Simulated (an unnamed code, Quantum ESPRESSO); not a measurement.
# Optical response of H2BrCl (model structure)

Wanted: where H2BrCl (model structure) starts to absorb, how strongly, and its refractive index. The cell was made here by substitution or stacking, whether or not such a phase is known. It was built so: 1 of the 2 Br atoms of the cell replaced by Cl in the Cmc2_1 structure of HBr. The cell is first relaxed with the unnamed code.

Main program and level: Quantum ESPRESSO 7.5; DFT, PBE, plane waves with norm-conserving potentials (PseudoDojo), scalar-relativistic, independent-particle optical response without local fields and without the non-local commutator.

This account leaves out most program logs.

## Step 1: Set-up

It takes space group Cm (No. 8, monoclinic). Conventional cell: a = 5.148 Å, b = 5.792 Å, c = 5.313 Å, α = 90.00°, β = 90.00°, γ = 90.00°. Br has 1 H at 1.31 Å nearest. Nearest to Cl lie 1 H at 1.31 Å. Nearest to H lie 1 Cl at 1.31 Å. Nearest to H lie 1 Br at 1.31 Å. 1 of the 2 Br atoms of the cell replaced by Cl in the Cmc2_1 structure of HBr. Farther neighbours and most contacts between anions are not listed.

Coordinates:

```cif
data_structure
_symmetry_space_group_name_H-M 'P 1'
_symmetry_Int_Tables_number 1
_cell_length_a 3.8745
_cell_length_b 3.8745
_cell_length_c 5.3129
_cell_angle_alpha 90.000
_cell_angle_beta 90.000
_cell_angle_gamma 83.267
_cell_volume 79.21
loop_
_atom_site_label
_atom_site_type_symbol
_atom_site_fract_x
_atom_site_fract_y
_atom_site_fract_z
_atom_site_occupancy
Br1 Br 0.25000 0.75000 0.00000 1
Cl2 Cl 0.75000 0.25000 0.50000 1
H3 H 0.92500 0.07500 0.32100 1
H4 H 0.07500 0.92500 0.82100 1
```

## Step 2: Relaxation

Spectra hang on bond lengths, so the cell is first brought to its minimum.

This step: DFT, PBE, plane-wave PAW, default files, scalar-relativistic, relaxation (unnamed code).

input.yaml

```yaml
crystal:
  lattice:
    - [2.8958543, -2.57409272, 0.0]
    - [2.8958543, 2.57409272, 0.0]
    - [0.0, 0.0, 5.31285166]
  atoms:
    - { symbol: Br, position: [0.25, 0.75, 0.0] }
    - { symbol: Cl, position: [0.75, 0.25, 0.5] }
    - { symbol: H, position: [0.925, 0.075, 0.321] }
    - { symbol: H, position: [0.075, 0.925, 0.821] }
kpoints:
  mp_grid: { grid: [6, 6, 4] }
scf:
  occupations: { method: fermi_dirac, width: 0.05 }
hamiltonian:
  xc: pbe
output:
  forces: true
  stress: true
relax:
  f_tol: 0.02
  max_steps: 50
  cell: {}
```

On the command line:

```sh
$ dft run input.yaml --threads 4 --pin off --max-ram 8192MiB --backend cpu --events-out ev --progress --plain --runs-dir out
```

Elapsed: 17 s, on 4 threads of Arm Neoverse V2, shared host; peak memory 0.44 GiB; 63 s of CPU time.

The steps of the relaxation:

```tsv
step	energy less that of the first step (eV)	largest force component (eV/Å)	pressure (GPa)	volume (Å³)
1	0.0000	3.1800	5.42	79.21
2	-0.2598	0.7924	1.52	89.19
3	-0.3087	0.8099	-0.29	92.87
4	-0.3394	0.2211	0.59	96.25
5	-0.3597	0.0482	0.17	97.99
6	-0.3612	0.0793	-0.08	98.99
7	-0.3617	0.0709	-0.02	99.57
8	-0.3617	0.0183	0.00	101.30
9*	-0.3779	0.0215	0.12	101.30
10	-0.3802	0.0114	0.06	104.12
11	-0.3814	0.0173	-0.01	109.17
12	-0.3816	0.0056	0.00	109.44
13	-0.3812	0.0205	-0.01	110.12
14	-0.3816	0.0072	0.00	109.75
15	-0.3816	0.0033	0.00	109.97
16*	-0.3853	0.0013	0.01	109.97
```

Relaxation steps marked * repeat the geometry before them on a plane-wave basis chosen anew for their cell, so energy and pressure can jump there. Relaxation step 13 was tried and not accepted.

The run keeps the 2 symmetry operations that it works with, so distortions that break them were not tested.

```tsv
cell as run	before	after	change
a (Å)	3.875	4.599	+18.7 %
b (Å)	3.875	4.599	+18.7 %
c (Å)	5.313	5.376	+1.2 %
α (°)	90.00	89.45	-0.6 %
β (°)	90.00	90.55	+0.6 %
γ (°)	83.27	75.29	-9.6 %
volume (Å³/atom)	19.80	27.49	+38.8 %
```

The atoms that moved most (Å, as changes of fractional coordinates times the final cell):

```tsv
atom	dx	dy	dz	length
Cl2	0.000	-0.178	-0.009	0.178
H4	0.000	0.147	-0.055	0.157
Br1	0.000	0.128	0.061	0.142
H3	0.000	-0.097	0.003	0.097
```

Final coordinates:

```xyz
4
Lattice="3.6418 -2.8089 -0.0212 3.6418 2.8089 0.0212 0.0000 0.0437 5.3756" Properties=species:S:1:pos:R:3 pbc="T T T"
Br    3.6418    1.5326    0.0717
Cl    3.6418   -1.5606    2.6682
H     3.6418   -2.4704    1.7103
H     3.6418    2.5702    4.3765
```

The relaxation ends with a largest force component of 0.0013 eV/Å and a pressure of 0.01 GPa.

## Step 3: Ground state

The self-consistent density comes first; it also tells whether there is a gap, which decides the occupations and the need for a Drude term.

This step: DFT, PBE, plane waves with norm-conserving potentials (PseudoDojo), scalar-relativistic, ground state (Quantum ESPRESSO 7.5).

scf.in

```
&control
  calculation = 'scf'
  prefix = 'x'
  outdir = './tmp'
  pseudo_dir = './'
  verbosity = 'high'
/
&system
  ibrav = 0
  nat = 4
  ntyp = 3
  ecutwfc = 70
  occupations = 'smearing'
  smearing = 'fd'
  degauss = 0.003675
  nbnd = 12
/
&electrons
  conv_thr = 1e-09
  electron_maxstep = 100
/
ATOMIC_SPECIES
  Br 1.0 Br.upf
  Cl 1.0 Cl.upf
  H 1.0 H.upf
CELL_PARAMETERS angstrom
  3.641764407400 -2.808934739900 -0.021167067200
  3.641764407400 2.808934739900 0.021167067200
  0.000000000000 0.043688204000 5.375557734700
ATOMIC_POSITIONS crystal
  Br 0.227287718900 0.772712281100 0.011192853800
  Cl 0.781666425000 0.218333575000 0.498567141000
  H 0.942246260000 0.057753740000 0.321636990400
  H 0.048799596200 0.951200403800 0.810603014700
K_POINTS automatic
  5 5 4 0 0 0
```

On the command line:

```sh
$ mpirun -n 4 pw.x -nk 4 -in scf.in
```

Numbers from this step:

| Item | Value |
| --- | --- |
| total energy | -66.71 Ry |
| gap on the k-mesh | 5.111 eV |
| direct gap on the mesh | 5.124 eV |

There is a gap, 5.11 eV on this mesh (points off the mesh can give less), so no carriers' term is needed.

## Step 4: Ground state with the final occupations

With the gap or the metal settled, the ground state is repeated with the fitting occupations, and the later steps take its density.

scf.in, as its differences from that of step 3:

```diff
@@ -12,6 +12,3 @@
   ecutwfc = 70
-  occupations = 'smearing'
-  smearing = 'fd'
-  degauss = 0.003675
-  nbnd = 12
+  occupations = 'fixed'
 /
```

On the command line:

```sh
$ mpirun -n 4 pw.x -nk 4 -in scf.in
```

## Step 5: Bands on the whole mesh, 7×7×6

The response needs many more empty bands than the density does.

This step: DFT, PBE, plane waves with norm-conserving potentials (PseudoDojo), scalar-relativistic, bands at fixed density (Quantum ESPRESSO 7.5).

nscf.in, as its differences from scf.in of step 4:

```diff
@@ -1,3 +1,3 @@
 &control
-  calculation = 'scf'
+  calculation = 'nscf'
   prefix = 'x'
@@ -5,3 +5,2 @@
   pseudo_dir = './'
-  verbosity = 'high'
 /
@@ -13,2 +12,5 @@
   occupations = 'fixed'
+  nbnd = 49
+  nosym = .true.
+  noinv = .true.
 /
@@ -17,2 +19,3 @@
   electron_maxstep = 100
+  diago_full_acc = .true.
 /
@@ -32,2 +35,2 @@
 K_POINTS automatic
-  5 5 4 0 0 0
+  7 7 6 0 0 0
```

On the command line:

```sh
$ mpirun -n 4 pw.x -nk 4 -in nscf.in
```

## Step 6: Dielectric function

With the density converged, the vertical transitions are summed over the zone.

This step: DFT, PBE, plane waves with norm-conserving potentials (PseudoDojo), scalar-relativistic, independent-particle optical response without local fields and without the non-local commutator (Quantum ESPRESSO 7.5).

epsilon.in

```
&inputpp
  prefix = 'x'
  outdir = './tmp'
  calculation = 'eps'
/
&energy_grid
  smeartype = 'gauss'
  intersmear = 0.2
  wmin = 0.0
  wmax = 22
  nw = 500
/
```

On the command line:

```sh
$ mpirun -n 4 epsilon.x -nk 4 -in epsilon.in
```

Read-outs, printed or worked out from the files:

* electronic dielectric constant ε∞, mean over x, y and z (by symmetry where fewer were run): 2.547
* main peak of Im epsilon, first axis: 9.497 eV

Some rows of epsi_x.dat:

```text
# energy grid [eV]     epsi_x  epsi_y  epsi_z
#
    0.176352705    0.000378389    0.000762611    0.000836408
    1.234468938    0.002753719    0.005615356    0.006162791
    2.292585170    0.005677854    0.011939090    0.013122822
    3.350701403    0.010113857    0.022382908    0.024645167
    4.408817635    0.019969745    0.045933027    0.050528494
    5.466933868    0.235813577    0.201085372    0.208285085
    6.525050100    0.474866779    2.283197005    2.537094136
    7.583166333    0.426730967    3.215473805    4.270734553
    8.641282565    2.989537156    1.074908719    1.118993862
    9.699398798    3.358229231    2.673125315    2.624396617
   10.757515030    1.165914312    2.856386777    3.150050890
   11.815631263    1.095649518    2.719570215    2.448612159
   12.873747495    2.363509870    1.971531356    1.799443871
   13.931863727    2.722203007    1.680349736    1.504003843
   14.989979960    1.967317796    1.164637145    1.119762527
   16.048096192    1.703476339    1.152653740    1.182110822
   17.106212425    1.130407741    0.680538749    0.792529217
   18.164328657    0.907290029    0.491018386    0.525985489
   19.222444890    0.745287444    0.521351886    0.433785003
   20.280561122    0.426717610    0.330710231    0.325513620
   21.338677355    0.294306649    0.248251137    0.240288730
```

Values under the direct gap are tails of Lorentzian lines. The Im ε by photon energy; read off at these points:

```tsv
photon energy (eV)	E ∥ x	E ∥ y	E ∥ z
0.00	0	0	0
0.50	0.00108	0.00218	0.00239
1.00	0.00220	0.00447	0.00490
1.50	0.00341	0.00700	0.00768
2.00	0.00478	0.00994	0.0109
2.50	0.00638	0.0135	0.0149
3.00	0.00836	0.0182	0.0200
3.50	0.0110	0.0245	0.0270
4.00	0.0148	0.0339	0.0374
4.50	0.0216	0.0495	0.0544
5.00	0.0510	0.0811	0.0885
5.50	0.227	0.206	0.216
6.00	0.289	0.762	0.754
6.50	0.478	2.10	2.31
7.00	0.540	7.33	7.86
7.50	0.437	3.73	4.85
8.00	0.905	1.49	2.28
8.50	2.38	0.992	1.02
9.00	2.99	1.54	1.64
9.50	3.49	2.27	3.22
10.00	1.98	3.10	2.61
10.36	1.42	3.57	3.10
10.50	1.30	3.24	3.02
10.67	1.20	3.03	3.29
11.00	0.996	2.19	2.83
11.50	0.969	2.41	2.61
12.00	1.08	2.48	1.86
12.50	1.62	1.87	1.58
13.00	2.45	1.99	1.82
13.14	2.50	1.91	1.73
13.50	2.08	1.90	1.46
13.93	2.72	1.68	1.50
14.00	2.68	1.66	1.40
14.50	2.28	1.43	1.35
15.00	1.97	1.17	1.12
15.50	1.69	1.20	1.12
16.00	1.75	1.17	1.20
16.50	1.28	0.932	1.07
17.00	1.21	0.716	0.818
17.50	1.06	0.515	0.659
18.00	0.795	0.452	0.476
18.50	0.806	0.462	0.413
19.00	0.697	0.522	0.455
19.50	0.630	0.463	0.389
20.00	0.504	0.367	0.343
20.50	0.371	0.297	0.310
21.00	0.283	0.246	0.259
21.50	0.284	0.247	0.232
22.00	0.252	0.271	0.230
```

Table of Re ε by photon energy:

```tsv
photon energy (eV)	E ∥ x	E ∥ y	E ∥ z
0.0	2.19	2.68	2.77
0.5	2.19	2.69	2.78
1.0	2.20	2.70	2.80
1.5	2.21	2.73	2.83
2.0	2.24	2.77	2.87
2.5	2.26	2.83	2.94
3.0	2.30	2.91	3.02
3.5	2.35	3.01	3.14
4.0	2.41	3.16	3.30
4.5	2.50	3.36	3.52
5.0	2.65	3.68	3.87
5.5	2.75	4.20	4.45
6.0	2.91	4.96	5.29
6.5	2.87	6.40	7.02
7.0	2.85	2.52	3.27
7.5	3.08	0.177	0.227
8.0	3.97	0.0602	-0.883
8.5	4.43	2.01	1.50
9.0	2.54	2.79	2.31
9.5	1.80	2.53	1.92
10.0	0.467	2.09	1.75
10.5	0.966	0.778	1.14
11.0	1.31	0.744	0.778
11.5	1.74	0.852	0.0263
12.0	1.98	0.0764	-0.500
12.5	2.28	0.518	0.488
13.0	1.87	0.329	0.170
13.5	1.33	0.0240	0.0194
14.0	1.02	0.0507	0.0226
14.5	0.521	-0.0574	0.0529
15.0	0.384	0.102	0.185
15.5	0.0588	-0.0108	0.275
16.0	0.0589	-0.0200	0.0793
16.5	-0.0300	-0.149	-0.0331
17.0	-0.0203	-0.0926	-0.0404
17.5	0.120	-0.0237	-0.119
18.0	0.0924	0.176	0.111
18.5	0.0655	0.234	0.122
19.0	0.0760	0.255	0.233
19.5	-0.00521	0.168	0.198
20.0	0.0620	0.204	0.253
20.5	0.110	0.277	0.288
21.0	0.244	0.345	0.355
21.5	0.300	0.392	0.372
22.0	0.376	0.431	0.425
```

The loss function −Im 1/ε at q → 0 has structure finer than the step of the table below, so its rows give means over 0.5 eV, whole bins alone (the curve runs from 0 to 22 eV). Peaks (eV: height): E ∥ x 10.36: 0.532, 20.59: 2.57; E ∥ y 8.07: 0.829, 17.59: 2.10, 20.02: 2.09; E ∥ z 8.20: 0.894, 17.90: 2.16, 18.47: 2.24, 19.58: 2.08.

Values under the direct gap are tails of Lorentzian lines. Table of loss function −Im 1/ε at q → 0 by energy loss; means over each step:

```tsv
energy loss (eV)	E ∥ x	E ∥ y	E ∥ z
0.5	2.2e-4	3.0e-4	3.1e-4
1.0	4.5e-4	6.1e-4	6.3e-4
1.5	7.0e-4	9.4e-4	9.6e-4
2.0	9.6e-4	0.00129	0.00132
2.5	0.00125	0.00169	0.00173
3.0	0.00159	0.00215	0.00219
3.5	0.00200	0.00270	0.00274
4.0	0.00256	0.00341	0.00344
4.5	0.00352	0.00440	0.00440
5.0	0.00794	0.00613	0.00602
5.5	0.0256	0.0128	0.0121
6.0	0.0385	0.0279	0.0250
6.5	0.0580	0.0516	0.0474
7.0	0.0637	0.130	0.113
7.5	0.0475	0.268	0.203
8.0	0.0539	0.563	0.489
8.5	0.105	0.221	0.387
9.0	0.182	0.162	0.204
9.5	0.233	0.190	0.226
10.0	0.451	0.212	0.259
10.5	0.501	0.284	0.278
11.0	0.383	0.391	0.328
11.5	0.258	0.376	0.405
12.0	0.213	0.400	0.534
12.5	0.206	0.498	0.568
13.0	0.257	0.496	0.558
13.5	0.321	0.527	0.683
14.0	0.325	0.606	0.718
14.5	0.418	0.706	0.754
15.0	0.475	0.810	0.881
15.5	0.571	0.842	0.867
16.0	0.603	0.889	0.855
16.5	0.756	1.08	0.995
17.0	0.865	1.37	1.22
17.5	0.968	1.85	1.52
18.0	1.15	1.89	1.96
18.5	1.23	1.68	2.10
19.0	1.34	1.53	1.79
19.5	1.62	1.83	1.96
20.0	2.01	1.99	1.81
20.5	2.40	1.85	1.70
21.0	2.03	1.42	1.42
21.5	1.63	1.16	1.22
```

The reflectivity at normal incidence has structure finer than the step of the table below, so its rows give means over 0.5 eV, whole bins alone (the curve runs from 0 to 22 eV). Peaks (eV: height): E ∥ x 8.55: 17.1, 9.74: 20.7, 15.30: 19.0, 16.36: 19.9, 17.11: 19.0, 17.81: 20.4, 19.53: 19.0; E ∥ y 7.01: 31.8, 10.45: 20.8, 11.95: 21.5, 14.20: 19.4, 16.62: 23.3, 17.37: 23.1, 19.49: 13.0; E ∥ z 7.01: 32.5, 7.98: 32.5, 11.55: 23.1, 11.95: 27.1, 13.14: 19.2, 13.98: 17.6, 17.55: 23.2.

Table of reflectivity at normal incidence by photon energy; means over each step:

```tsv
photon energy (eV)	E ∥ x (%)	E ∥ y (%)	E ∥ z (%)
0.5	3.76	5.86	6.26
1.0	3.79	5.93	6.33
1.5	3.85	6.05	6.46
2.0	3.94	6.23	6.66
2.5	4.06	6.48	6.93
3.0	4.21	6.81	7.29
3.5	4.42	7.25	7.77
4.0	4.69	7.85	8.42
4.5	5.08	8.68	9.32
5.0	5.68	9.93	10.7
5.5	6.29	12.0	12.9
6.0	6.85	15.0	16.0
6.5	7.06	20.8	22.3
7.0	7.15	28.8	30.0
7.5	7.96	24.9	28.7
8.0	11.2	14.6	26.6
8.5	15.3	4.86	5.22
9.0	15.6	9.72	9.10
9.5	18.3	12.5	14.9
10.0	15.3	16.8	14.6
10.5	7.46	20.0	18.2
11.0	4.47	16.0	19.6
11.5	4.60	14.8	21.4
12.0	5.94	19.1	21.7
12.5	9.03	15.3	13.8
13.0	12.8	16.1	17.6
13.5	12.1	18.1	16.5
14.0	16.0	18.3	15.7
14.5	16.6	19.0	15.8
15.0	16.8	16.3	14.7
15.5	17.5	17.7	13.0
16.0	17.9	17.8	15.7
16.5	18.8	21.8	18.6
17.0	17.8	20.1	18.3
17.5	16.3	20.0	21.6
18.0	16.3	13.4	16.8
18.5	15.5	10.6	14.8
19.0	15.6	9.84	10.9
19.5	17.8	12.1	11.4
20.0	16.6	11.2	9.49
20.5	15.4	9.56	8.64
21.0	10.7	7.15	7.03
21.5	8.23	5.69	6.13
```

Table of refractive index n and extinction k by photon energy:

```tsv
photon energy (eV)	n, E ∥ x	k, E ∥ x	n, E ∥ y	k, E ∥ y
0	1.48	0	1.64	0
1	1.48	7.4e-4	1.64	0.00136
2	1.50	0.00160	1.66	0.00298
3	1.52	0.00276	1.71	0.00532
4	1.55	0.00477	1.78	0.00955
5	1.63	0.0157	1.92	0.0211
6	1.71	0.0847	2.23	0.170
7	1.70	0.159	2.27	1.62
8	2.01	0.225	0.880	0.843
9	1.80	0.832	1.73	0.447
10	1.12	0.886	1.71	0.907
11	1.21	0.410	1.24	0.886
12	1.46	0.372	1.13	1.10
13	1.57	0.779	1.08	0.919
14	1.40	0.961	0.924	0.896
15	1.09	0.902	0.799	0.732
16	0.950	0.919	0.759	0.772
17	0.772	0.785	0.561	0.638
18	0.668	0.595	0.574	0.393
19	0.624	0.559	0.646	0.404
20	0.534	0.472	0.559	0.328
21	0.556	0.254	0.620	0.198
22	0.644	0.196	0.686	0.197
```

From ε follow the optical constants at some laser and lamp lines:

```tsv
wavelength (nm)	n x	k x	R (%) x	1/α x	n y	k y	R (%) y	1/α y
1550	1.48	0.001	3.8	210 µm	1.64	0.001	5.9	115 µm
633	1.49	0.002	3.9	32 µm	1.66	0.003	6.2	17 µm
450	1.51	0.002	4.1	15 µm	1.69	0.005	6.6	7.7 µm
365	1.53	0.003	4.4	8.6 µm	1.73	0.007	7.1	4.4 µm
308	1.55	0.005	4.7	5.1 µm	1.78	0.010	7.9	2.5 µm
248	1.63	0.016	5.7	1.3 µm	1.92	0.021	9.9	934 nm
193	1.70	0.141	7.0	109 nm	2.47	0.353	18.8	44 nm
```

Below the direct gap, k and the depth come from the tails of the Lorentzian lines, not from transitions.

Rows near the edge hang on the gap, which this functional as a rule makes too small, and phonon-assisted absorption is left out.

## Step 7: Outcome

```
electronic dielectric constant ε∞, mean over x, y and z (by symmetry where fewer were run) (independent particles) : 2.55
main peak of Im epsilon, first axis                                                                                : 9.50 eV
```

In words: At this level (PBE, independent particles) H2BrCl has a mean ε∞ = 2.55 and n = 1.48 at 1550 nm (E ∥ x), and Im ε peaks at 9.5 eV (E ∥ x). The cell grew by 38.8 % in volume. Distinct maxima of Im ε, read by a parabola through the highest points, lie at 8.61 eV (3.1), 8.93 eV (3.1), 9.50 eV (3.5) and 13.93 eV (2.7) for E ∥ x. The static values by axis are 2.19 (x), 2.68 (y), 2.77 (z). Excitons and phonon-assisted transitions are missing, and so are local fields; PBE gaps are as a rule too small, which pulls the onset down and ε∞ up. epsilon.x leaves out the commutator of the non-local potential, so its intensities are off, as a rule too high. The sum runs over mesh points, so small or evenly spaced maxima can still be ripples of the mesh. The cell grew by 39 % in the relaxation, which can come from the guessed start or, where layers or molecules are weakly bound, from the missing dispersion term; a larger cell lowers ε.

[Machine, clock, banner and «Message from routine» lines are left out of the logs.]

[Logs are printed without paths, hosts, clocks, repeated set-up lines and the standing remarks that a program may print on its own settings, such as how far it seeks lower states.]

[Hosts, paths, dates, database ids (printed as entryN), source tags and the programs' standing remarks are cut or masked in the printed files.]
